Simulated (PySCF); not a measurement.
Gas-phase reaction: 4 GeHF3 ⇌ GeH4 + 3 F + 3 GeF3

Energies from PySCF, thermal terms from the rigid-rotor harmonic-oscillator model, ideal gas at 1 bar. † marks an energy on the PBE0/def2-TZVP geometry and frequencies. MP2 freezes the core. Open shells (unrestricted): F (multiplicity 2, electronic degeneracy 6), GeF3 (multiplicity 2); the rest are closed-shell singlets. Spin-orbit splitting is ignored; it lowers the true energy and changes the entropy of F. Ge: all electrons, no relativistic terms. GeHF3, GeF3: computed as isolated molecules; such fragments, hydroxides, amides, oligomers or adducts are transient or little studied in the gas. MP2 isn't extrapolated to the basis-set limit; its ΔH°(298 K) is 1665.6 kJ in def2-SVP and 1739.5 kJ in def2-TZVPP. The harmonic model lacks anharmonicity and excited electronic states, which grow with temperature; levels with a mode under 35 cm⁻¹ are left out.

ΔH° and ΔS° at 298 K: M06-2X/def2-TZVP† 1681 kJ, 420 J/K; MP2/def2-SVP† 1666 kJ, 420 J/K; PBE/def2-TZVP† 1616 kJ, 420 J/K.

### Question
With the heat capacities included, give log10 K (1 bar) at 500, 600, 800, 1200, 2000 K from M06-2X/def2-TZVP†, MP2/def2-SVP†, PBE/def2-TZVP†.

### Answer
| T (K) | M06-2X/def2-TZVP† | MP2/def2-SVP† | PBE/def2-TZVP† |
|---|---|---|---|
| 500 | -153.6 | -152.0 | -146.8 |
| 600 | -124.3 | -123.0 | -118.7 |
| 800 | -87.7 | -86.7 | -83.5 |
| 1200 | -51.1 | -50.5 | -48.3 |
| 2000 | -21.9 | -21.5 | -20.2 |
